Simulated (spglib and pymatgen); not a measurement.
TiNi: monoclinic, a = 2.8917 Å, b = 3.9670 Å, c = 4.8256 Å, α = 90.00°, β = 105.23°, γ = 90.00°.

**Question.** Give the spacings of the planes (001) and (110) and the angle between them.

**Answer.** d(001) = 4.656 Å, d(110) = 2.282 Å, angle between normals 77.6°; both lie in the zone [-1 1 0].

**Question.** Give the spacings of the planes (2 -2 1) and (3 -1 0) and the angle between them.

**Answer.** d(2 -2 1) = 1.057 Å, d(3 -1 0) = 0.905 Å, angle between normals 23.5°; both lie in the zone [134].

**Question.** Compute d for (110) and (321) and their interplanar angle.

**Answer.** d(110) = 2.282 Å, d(321) = 0.796 Å, angle between normals 14.6°; both lie in the zone [1 -1 -1].

Coordinates from mp-1048 of the Materials Project (computed, not measured). By spglib and pymatgen, symprec 0.01 Å.
